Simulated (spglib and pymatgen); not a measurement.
## Tl₄HgI₆ in P4/mnc

Space group P4/mnc (No. 128); a = b = 9.616 Å, c = 9.513 Å, α = β = γ = 90.00°

```tsv
atom	site	symmetry	x	y	z
Tl	8g	..2	0.3496	0.1504	0.2500
Hg	2a	4/m..	0.0000	0.0000	0.0000
I	8h	m..	0.1405	0.3244	0.0000
I	4e	4..	0.0000	0.0000	0.2886
```

All I atoms are moved by 0.15 Å along [110], the rest is kept.

**Question.** Which space group has the crystal after this change?

**Answer.** Orthorhombic, point group mm2 (order 4, from 16), Pearson symbol oS44. Geometry alone; nothing is said of energy. Sites in one of the equivalent settings:

Space group Ama2 (No. 40); a = 9.5131 Å, b = c = 13.5991 Å, α = β = γ = 90.00°

```csv
atom,site,symmetry,x,y,z
Tl,4a,..2,0.0000,0.0000,0.3496
Tl,4a,..2,0.0000,0.0000,0.6504
Tl,8c,1,0.0000,0.1504,0.0000
Hg,4b,m..,0.7500,0.7500,0.7500
I,4b,m..,0.2500,0.1581,0.5286
I,4b,m..,0.7500,0.1581,0.4935
I,4b,m..,0.7500,0.0175,0.1691
I,4b,m..,0.2500,0.5175,0.3530
I,8c,1,0.0386,0.2500,0.2610
```

The structure is the DFT-relaxed one (GGA, GGA+U or r2SCAN) of Materials Project entry mp-27375. Worked out with spglib and pymatgen to 0.01 Å.
